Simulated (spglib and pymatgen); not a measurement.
```yaml
crystal:
  lattice:
    - [1.66849, 0.96330, 14.04152]
    - [-1.66849, 0.96330, 14.04152]
    - [0.00000, -1.92661, 14.04152]
  atoms:
    - { symbol: Zn, position: [0.26100, 0.26100, 0.26100] }
    - { symbol: Zn, position: [0.74117, 0.74117, 0.74117] }
    - { symbol: Zn, position: [0.86577, 0.86577, 0.86577] }
    - { symbol: In, position: [0.00090, 0.00090, 0.00090] }
    - { symbol: Ga, position: [0.13720, 0.13720, 0.13720] }
    - { symbol: O, position: [0.91317, 0.91317, 0.91317] }
    - { symbol: O, position: [0.08970, 0.08970, 0.08970] }
    - { symbol: O, position: [0.18470, 0.18470, 0.18470] }
    - { symbol: O, position: [0.80427, 0.80427, 0.80427] }
    - { symbol: O, position: [0.69387, 0.69387, 0.69387] }
    - { symbol: O, position: [0.30830, 0.30830, 0.30830] }
```

Question: Give it as an XYZ file.

Answer: 
```xyz
11
Lattice="1.6685 0.9633 14.0415 -1.6685 0.9633 14.0415 0.0000 -1.9266 14.0415" Properties=species:S:1:pos:R:3 pbc="T T T"
Zn     0.0000     0.0000    10.9945
Zn     0.0000     0.0000    31.2213
Zn     0.0000     0.0000    36.4701
In     0.0000     0.0000     0.0379
Ga     0.0000     0.0000     5.7795
O      0.0000     0.0000    38.4668
O      0.0000     0.0000     3.7786
O      0.0000     0.0000     7.7804
O      0.0000     0.0000    33.8794
O      0.0000     0.0000    29.2288
O      0.0000     0.0000    12.9870
```

Structure: Materials Project mp-1215740, relaxed with DFT. Worked out with spglib and pymatgen to 0.01 Å.
